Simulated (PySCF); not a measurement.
C2H3BF2O, SMILES FB1OC[C@H]1F. Atoms are numbered in the order given.

```xyz
9

F      2.0003    -0.2677     0.3568
B      0.7274    -0.3164     0.0327
O     -0.0659    -1.4199     0.0555
C     -1.2373    -0.6155    -0.3143
C     -0.4159     0.6821    -0.4737
F     -0.7962     1.7219     0.3476
H     -1.7104    -1.0228    -1.2205
H     -1.9583    -0.5678     0.5152
H     -0.3583     1.0444    -1.5135
```

The structure is a stationary point at B3LYP-D3(BJ)/def2-SVP. The structure was generated by enumeration; whether it is a known compound was not checked.

Level of theory: PySCF with PBE/def2-TZVP.

The molecule is in vacuum.

Problem. Estimate the frontier levels, gap, dipole moment and polarisability. (Estimate from the structure and the level; the computed values follow.)

Solution. 
```yaml
highest_occupied_level: -7.17 eV
lowest_empty_level: -1.32 eV
orbital_gap: 5.85 eV
dipole_moment: 1.98 D
quadrupole, principal values (traceless, Buckingham form, about the centre of nuclear charge): -7.23, 2.24, 4.99 D·Å
mean_static_polarisability: 39.4 bohr³ (5.83 Å³)
polarisability_principal_values: 34.0, 39.1, 44.9 bohr³
```
